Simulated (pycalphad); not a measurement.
**Phase fractions of Mg-1.46Zn-10.13Cu (at.%)**

CALPHAD calculation (pycalphad, COST 507 light-alloy database (1999)), 1 atm. The data set is of 1999 and partly superseded. Amounts are mole fractions of atoms. Kinetics are ignored, which matters at the lower temperatures.

```csv
T (K),liquid,hcp,CUMG2,LAVES_C15
830,1.000,-,-,-
790,0.815,0.185,-,-
750,0.653,0.347,-,-
710,-,0.698,0.267,0.035
670,-,0.697,0.267,0.036
630,-,0.696,0.266,0.037
590,-,0.696,0.266,0.038
550,-,0.695,0.266,0.039
510,-,0.695,0.266,0.039
470,-,0.694,0.266,0.040
430,-,0.694,0.267,0.040
390,-,0.693,0.267,0.040
350,-,0.692,0.268,0.040
```

Database names, with the compositions (at.%) that they take in these runs: CUMG2: Mg 67 Cu 33; LAVES_C15: Zn 32-36 Mg 33 Cu 30-34.
